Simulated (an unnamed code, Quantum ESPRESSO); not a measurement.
# Ta2NOF MXene, 1 layer: response to a perpendicular field, part 6 of 6

Aim: how Ta2NOF MXene, 1 layer screens a field along its normal, and what the field does to its bands.

Quantum ESPRESSO 7.5; plane-wave DFT, PBEsol, GBRV ultrasoft pseudopotentials; geometry and cross-check by the unnamed code with PAW datasets.

So far. Step 14 (Valence density): The density integrates to 44.000 electrons, as the 44 of the input ask. Step 19 (Cross-check with the unnamed code: field 0.1 V/Å): At 0.1 V/Å the unnamed code's dipole is -0.0244 e Å against -0.0235 from pw.x, under another functional.

## Step 22: Self-consistent run, with nosym = True

A sensitivity test on the input.

Level of this step: plane-wave DFT, PBEsol, GBRV ultrasoft pseudopotentials (Quantum ESPRESSO 7.5).

File f1.w0.in:

```
&control
  prefix = 'f1.w0'
  outdir = './out'
  pseudo_dir = './pseudo'
  calculation = 'scf'
  tprnfor = .true.
  tefield = .true.
  dipfield = .true.
/
&system
  ibrav = 0
  nat = 5
  ntyp = 4
  ecutwfc = 40
  ecutrho = 200
  occupations = 'smearing'
  smearing = 'fd'
  degauss = 0.004
  edir = 3
  emaxpos = 0.97
  eopreg = 0.04
  eamp = 0.00194469
  nosym = .true.
/
&electrons
  conv_thr = 1e-09
  mixing_beta = 0.4
  electron_maxstep = 120
  mixing_mode = 'plain'
/
ATOMIC_SPECIES
  F   18.9984  f_pbesol_v1.4.uspp.F.UPF
  Ta  180.9479  ta_pbesol_v1.uspp.F.UPF
  N   14.0070  n_pbesol_v1.2.uspp.F.UPF
  O   15.9990  o_pbesol_v1.2.uspp.F.UPF
CELL_PARAMETERS angstrom
  3.16523280261189 -0.00000000000000 0.00000000000000
  -1.58261640130595 2.74117201595371 -0.00000000000000
  0.00000000000000 0.00000000000000 21.75096423340000
ATOMIC_POSITIONS crystal
  F   0.333333333333 0.666666666667 0.384575123116
  Ta  0.666666666667 0.333333333333 0.450021608640
  N   0.000000000000 0.000000000000 0.497929776220
  Ta  0.333333333333 0.666666666667 0.553729455548
  O   0.666666666667 0.333333333333 0.601970452176
K_POINTS automatic
  12 12 1 0 0 0
```

Run with:

```bash
OMP_NUM_THREADS=1 mpirun -n 4 pw.x -nk 4 -in f1.w0.in > f1.w0.out
```

Output:

```text
[banner, memory and clock lines left out]
Program PWSCF v.7.5 starts
[citation notice left out]

[...]
bravais-lattice index     =            0
     lattice parameter (alat)  =       5.9814  a.u.
     unit-cell volume          =    1273.5531 (a.u.)^3
     number of atoms/cell      =            5
     number of atomic types    =            4
     number of electrons       =        44.00
     number of Kohn-Sham states=           26
     kinetic-energy cutoff     =      40.0000  Ry
     charge density cutoff     =     200.0000  Ry
     scf convergence threshold =      1.0E-09
     mixing beta               =       0.4000
     number of iterations used =            8  plain     mixing
     Exchange-correlation= SLA  PW   PSX  PSC
                           (   1   4  10   8   0   0   0)

[...]
PseudoPot. # 1 for F  read from file:
     ./pseudo/f_pbesol_v1.4.uspp.F.UPF
     Pseudo is Ultrasoft, Zval =  7.0
     Generated by new atomic code, or converted to UPF format
     Using radial grid of  799 points,  4 beta functions with:
                l(1) =   0
                l(2) =   0
                l(3) =   1
                l(4) =   1
     Q(r) pseudized with  8 coefficients,  rinner =    0.950   0.950   0.950

     PseudoPot. # 2 for Ta read from file:
     ./pseudo/ta_pbesol_v1.uspp.F.UPF
     Pseudo is Ultrasoft + core correction, Zval = 13.0
     Generated by new atomic code, or converted to UPF format
     Using radial grid of  921 points,  7 beta functions with:
                l(1) =   0
                l(2) =   0
                l(3) =   1
                l(4) =   1
                l(5) =   2
                l(6) =   2
                l(7) =   3
     Q(r) pseudized with  6 coefficients,  rinner =    1.300   1.300   1.300
                                                       1.300   1.300   1.300
                                                       1.300

     PseudoPot. # 3 for N  read from file:
     ./pseudo/n_pbesol_v1.2.uspp.F.UPF
     Pseudo is Ultrasoft + core correction, Zval =  5.0
     Generated by new atomic code, or converted to UPF format
     Using radial grid of  729 points,  4 beta functions with:
                l(1) =   0
                l(2) =   0
                l(3) =   1
                l(4) =   1
     Q(r) pseudized with  8 coefficients,  rinner =    0.900   0.900   0.900

     PseudoPot. # 4 for O  read from file:
     ./pseudo/o_pbesol_v1.2.uspp.F.UPF
     Pseudo is Ultrasoft + core correction, Zval =  6.0
     Generated by new atomic code, or converted to UPF format
     Using radial grid of  737 points,  5 beta functions with:
                l(1) =   0
                l(2) =   0
                l(3) =   1
                l(4) =   1
                l(5) =   2
     Q(r) pseudized with  8 coefficients,  rinner =    0.900   0.900   0.900
                                                       0.900   0.900

     atomic species   valence    mass     pseudopotential
     F                 7.00    18.99840     F ( 1.00)
     Ta               13.00   180.94790     Ta( 1.00)
     N                 5.00    14.00700     N ( 1.00)
     O                 6.00    15.99900     O ( 1.00)

     No symmetry found

[...]
number of k points=    74  Fermi-Dirac smearing, width (Ry)=  0.0040
[...]
Dense  grid:    60947 G-vectors     FFT dimensions: (  27,  27, 192)

     Smooth grid:    43365 G-vectors     FFT dimensions: (  25,  25, 180)

     Initial potential from superposition of free atoms

     starting charge      43.9980, renormalised to      44.0000

     negative rho (up, down):  1.825E-01 0.000E+00

     Adding external electric field

     Computed dipole along edir(3) :
        Dipole                0.0005 Ry au,          0.0012 Debye
        Dipole field          0.0000 Ry au,

        E field amplitude [Ha a.u.]:  1.9447E-03
        Potential amp.        0.1531 Ry
        Total length         39.4592 bohr

     Starting wfcs are   38 randomized atomic wfcs

     Self-consistent Calculation

     iteration #  1     ecut=    40.00 Ry     beta= 0.40
     Davidson diagonalization with overlap
     ethr =  1.00E-02,  avg # of iterations =  2.0

     negative rho (up, down):  1.855E-01 0.000E+00

     Adding external electric field

     Computed dipole along edir(3) :
        Dipole               -0.5356 Ry au,         -1.3613 Debye
        Dipole field         -0.0053 Ry au,

        E field amplitude [Ha a.u.]:  1.9447E-03
        Potential amp.        0.5705 Ry
        Total length         39.4592 bohr

     total energy              =    -384.32332311 Ry
     estimated scf accuracy    <       1.15679611 Ry

     iteration #  2     ecut=    40.00 Ry     beta= 0.40
[...]
negative rho (up, down):  1.862E-01 0.000E+00

[...]
Dipole                0.5085 Ry au,          1.2926 Debye
[...]
E field amplitude [Ha a.u.]:  1.9447E-03
[...]
total energy              =    -384.10147715 Ry
     estimated scf accuracy    <       3.49684888 Ry

     iteration #  3     ecut=    40.00 Ry     beta= 0.40
[...]
negative rho (up, down):  1.873E-01 0.000E+00

[...]
Dipole               -0.0110 Ry au,         -0.0278 Debye
[...]
E field amplitude [Ha a.u.]:  1.9447E-03
[...]
total energy              =    -384.41124769 Ry
     estimated scf accuracy    <       5.44779121 Ry

     iteration #  4     ecut=    40.00 Ry     beta= 0.40
[...]
negative rho (up, down):  1.880E-01 0.000E+00

[...]
Dipole               -0.0429 Ry au,         -0.1089 Debye
[...]
E field amplitude [Ha a.u.]:  1.9447E-03
[...]
total energy              =    -384.68085628 Ry
     estimated scf accuracy    <       0.02178730 Ry

     iteration #  5     ecut=    40.00 Ry     beta= 0.40
[...]
negative rho (up, down):  1.903E-01 0.000E+00

[...]
Dipole               -0.0462 Ry au,         -0.1175 Debye
[...]
E field amplitude [Ha a.u.]:  1.9447E-03
[...]
total energy              =    -384.68399996 Ry
     estimated scf accuracy    <       0.01105948 Ry

     iteration #  6     ecut=    40.00 Ry     beta= 0.40
[...]
negative rho (up, down):  1.905E-01 0.000E+00

[...]
Dipole               -0.0562 Ry au,         -0.1429 Debye
[...]
E field amplitude [Ha a.u.]:  1.9447E-03
[...]
total energy              =    -384.68527506 Ry
     estimated scf accuracy    <       0.00796058 Ry

[...]
iteration # 12     ecut=    40.00 Ry     beta= 0.40
[...]
negative rho (up, down):  1.907E-01 0.000E+00

[...]
Dipole               -0.0445 Ry au,         -0.1130 Debye
[...]
E field amplitude [Ha a.u.]:  1.9447E-03
[...]
total energy              =    -384.68572588 Ry
     estimated scf accuracy    <       0.00000004 Ry

     iteration # 13     ecut=    40.00 Ry     beta= 0.40
[...]
negative rho (up, down):  1.907E-01 0.000E+00

[...]
Dipole               -0.0444 Ry au,         -0.1128 Debye
[...]
E field amplitude [Ha a.u.]:  1.9447E-03
[...]
total energy              =    -384.68572588 Ry
     estimated scf accuracy    <       0.00000001 Ry

     iteration # 14     ecut=    40.00 Ry     beta= 0.40
[...]
negative rho (up, down):  1.907E-01 0.000E+00

[...]
Dipole               -0.0444 Ry au,         -0.1129 Debye
[...]
E field amplitude [Ha a.u.]:  1.9447E-03
[...]
total energy              =    -384.68572589 Ry
     estimated scf accuracy    <          5.2E-09 Ry

     iteration # 15     ecut=    40.00 Ry     beta= 0.40
[...]
negative rho (up, down):  1.907E-01 0.000E+00

[...]
Dipole               -0.0444 Ry au,         -0.1129 Debye
[...]
E field amplitude [Ha a.u.]:  1.9447E-03
[...]
End of self-consistent calculation

          k = 0.0000 0.0000 0.0000 (  5339 PWs)   bands (ev):

   -67.7463 -67.4851 -34.6202 -34.0717 -34.0717 -33.9114 -33.8381 -33.8381
   -24.0729 -18.1970 -15.5905  -7.6414  -6.3061  -6.3061  -5.4211  -5.1051
    -5.1051  -3.1685  -3.1685  -3.0683   0.2350   0.2350   1.2620   2.7517
     2.9051   3.3522

          k = 0.0000 0.0962 0.0000 (  5367 PWs)   bands (ev):

   -67.7440 -67.4833 -34.6079 -34.1286 -34.0834 -33.9094 -33.8628 -33.8440
   -24.0602 -18.1307 -15.5953  -7.5560  -6.3574  -6.2448  -5.3357  -5.2364
    -5.1090  -3.5578  -3.2378  -2.8679   0.0700   0.3808   1.3343   2.7579
     2.9931   3.5079

[...]
the Fermi energy is     1.7681 ev

!    total energy              =    -384.68572589 Ry
     estimated scf accuracy    <          1.4E-10 Ry
     smearing contrib. (-TS)   =      -0.00085946 Ry
     internal energy E=F+TS    =    -384.68486643 Ry

     The total energy is F=E-TS. E is the sum of the following terms:
     one-electron contribution =   -3019.48742673 Ry
     hartree contribution      =    1511.84039967 Ry
     xc contribution           =    -105.91217915 Ry
     ewald contribution        =    1228.87414760 Ry
     electric field correction =       0.00019217 Ry

     convergence has been achieved in  15 iterations

     negative rho (up, down):  1.907E-01 0.000E+00

     Forces acting on atoms (cartesian axes, Ry/au):

     atom    1 type  1   force =     0.00000001   -0.00000002    0.01162865
     atom    2 type  2   force =     0.00000003   -0.00000003    0.00804724
     atom    3 type  3   force =    -0.00000002   -0.00000001   -0.00062762
     atom    4 type  2   force =    -0.00000000    0.00000003   -0.00455112
     atom    5 type  4   force =    -0.00000002    0.00000003   -0.01449715

     Total force =     0.020767     Total SCF correction =     0.000035

[...]
```

Beside the run it was changed from:

| quantity | this run | unchanged run | difference |
| --- | --- | --- | --- |
| dipole along the normal (e·Å) | -0.02351 | -0.02348 | -2.1e-5 |
| free energy (eV) | -5233.916 | -5233.916 | 0 |
| SCF iterations | 15 | 10 |  |

The free energy moves by +0 meV an atom.

This run starts from superposed atoms, the unchanged one from a saved density, so their iteration counts don't compare.

The physical values in this table move by up to 0.089 %.

## Step 23: Worked from the printed numbers

α = Δp/E = (-0.02348 − (-0.04938)) e Å / 0.1 V/Å = 0.2590 e Å²/V; times e/(4πε₀) = 14.40 V Å this is 3.729 Å³. With A = 8.676 Å², 4πα/A = 5.401 Å.

## Step 24: Results

```json
{"polarisability along the normal, a cell": "3.73 Å³", "sheet polarisability 4πα/A": "5.40 Å", "dipole without a field": "-0.0494 e·Å", "gap along the path at 0 V/Å": "none, the bands overlap", "gap along the path at 0.2 V/Å": "none, the bands overlap", "gap along the path at 0.3 V/Å": "none, the bands overlap"}
```

What this shows: The sheet answers a field with a polarisability of 3.73 Å³ a cell, or 4πα/A = 5.40 Å (PBEsol, GBRV ultrasoft). In pw.x the dipole follows the field linearly over the range tried. A perfect conductor 5.40 Å thick would screen alike; the outer atoms lie 4.73 Å apart. At 0.1 V/Å the sheet takes 0.540 eV off the potential drop. Quantum ESPRESSO and the unnamed code give 3.729 and 3.729 Å³ for the polarisability (pw.x from 0 and 0.1 V/Å, the unnamed code from ±0.1 V/Å, under PBE), which agree. The ions stay at their zero-field places, so this is the electrons' response alone. Without a field the sheet has no gap. Spin-orbit coupling is left out; depending on the atoms that carry the levels of interest, it can split and shift them by tenths of an eV to an eV or more.

[Logs are printed without paths, hosts, clocks, repeated set-up lines and the standing remarks that a program may print on its own settings, such as how far it seeks lower states.]

[Hosts, paths, dates, database ids (printed as entryN), source tags and the programs' standing remarks are cut or masked in the printed files.]

[Maps of the electrostatic potential energy from the unnamed code leave out the sawtooth potential of an applied field or a dipole correction, so their vacuum need not be flat; planar profiles and work functions include it.]
